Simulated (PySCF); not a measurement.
Gas-phase reaction: TaBr₅ + 5 Cl₂ ⇌ TaCl₅ + 5 BrCl

Method: PySCF energies plus ideal-gas RRHO corrections (1 bar). † marks an energy on the PBE0/def2-TZVP geometry and frequencies. MP2 freezes the core. All species are closed-shell singlets. Ta: scalar-relativistic def2 core potential, no spin-orbit coupling. Br: all electrons, no relativistic terms. MP2 isn't extrapolated to the basis-set limit; its ΔH°(298 K) is -222.0 kJ in def2-SVP and -180.8 kJ in def2-TZVPP. The harmonic model lacks anharmonicity and excited electronic states, which grow with temperature; levels with a mode under 35 cm⁻¹ are left out. Soft modes under 120 cm⁻¹ make the harmonic entropy rough for TaBr₅, TaCl₅.

ΔH° and ΔS° at 298 K: BLYP/def2-TZVP† -230 kJ, 26 J/K; M06-2X/def2-TZVP† -204 kJ, 26 J/K; MP2/def2-SVP† -222 kJ, 26 J/K; MP2/def2-TZVPP† -181 kJ, 26 J/K; PBE/def2-TZVP† -208 kJ, 26 J/K; PBE0/def2-QZVP† -212 kJ, 26 J/K.

Question: With the heat capacities included, give log10 K (1 bar) at 500, 800, 1000, 1400, 2000 K from BLYP/def2-TZVP†, M06-2X/def2-TZVP†, MP2/def2-SVP†, MP2/def2-TZVPP†, PBE/def2-TZVP†, PBE0/def2-QZVP†.

Answer: 
| T (K) | BLYP/def2-TZVP† | M06-2X/def2-TZVP† | MP2/def2-SVP† | MP2/def2-TZVPP† | PBE/def2-TZVP† | PBE0/def2-QZVP† |
|---|---|---|---|---|---|---|
| 500 | 25.4 | 22.7 | 24.6 | 20.3 | 23.1 | 23.5 |
| 800 | 16.4 | 14.7 | 15.9 | 13.2 | 14.9 | 15.2 |
| 1000 | 13.4 | 12.1 | 13.0 | 10.8 | 12.2 | 12.5 |
| 1400 | 9.9 | 9.0 | 9.7 | 8.1 | 9.1 | 9.3 |
| 2000 | 7.4 | 6.7 | 7.2 | 6.1 | 6.8 | 6.9 |
